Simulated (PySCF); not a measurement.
Si(CCH)2(H)(OH) (C4H4OSi), SMILES C#C[SiH](O)C#C. Atoms are numbered in the order given.

```xyz
10

Si    -0.4305    -0.4759     0.0000
O      0.4272    -1.9016     0.0000
C     -0.0412     0.5420     1.4786
C      0.2219     1.2065     2.4679
C     -0.0412     0.5420    -1.4786
C      0.2219     1.2065    -2.4679
H     -1.8522    -0.8693     0.0000
H      1.3919    -1.8254     0.0000
H      0.4508     1.7935     3.3388
H      0.4508     1.7935    -3.3388
```
Charge 0, spin multiplicity 1.

Geometry: TPSSh-D3(BJ)/def2-SVP. This is a generated structure with no PubChem entry under its InChIKey; it may be hypothetical. The values are those of a single conformer.

Two levels are set side by side: PBE/pcSseg-1 (PySCF) and PBE0/pcSseg-1 (PySCF). GIAO shifts against H2O (¹⁷O), TMS (²⁹Si), TMS (¹H), TMS (¹³C) at the same level; non-relativistic, no solvent, atoms listed together averaged. Differences are taken from unrounded values.

```
quantity                  PBE
----------------------  -----
δ(²⁹Si) of Si1 (ppm)    -64.3
δ(¹⁷O) of O2 (ppm)       52.9
δ(¹³C) of C3, C5 (ppm)   88.5
δ(¹³C) of C4, C6 (ppm)  100.4
δ(¹H) of H7 (ppm)        5.10
δ(¹H) of H8 (ppm)        1.61
δ(¹H) of H9, H10 (ppm)   2.55
```

Question: These are the PBE values. What does PBE0 give? (An estimate is asked for; the answer gives what the named calculation found.)

Answer: 
```
quantity                 PBE0  PBE minus PBE0
----------------------  -----  --------------
δ(²⁹Si) of Si1 (ppm)    -60.8            -3.6
δ(¹⁷O) of O2 (ppm)       44.4             8.5
δ(¹³C) of C3, C5 (ppm)   89.7            -1.2
δ(¹³C) of C4, C6 (ppm)  104.5            -4.1
δ(¹H) of H7 (ppm)        4.93            0.17
δ(¹H) of H8 (ppm)        1.79           -0.17
δ(¹H) of H9, H10 (ppm)   2.67           -0.11
```

Rough cost on one machine, each run with all the roots and properties that it gave: PBE0 against PBE within a factor of 2.
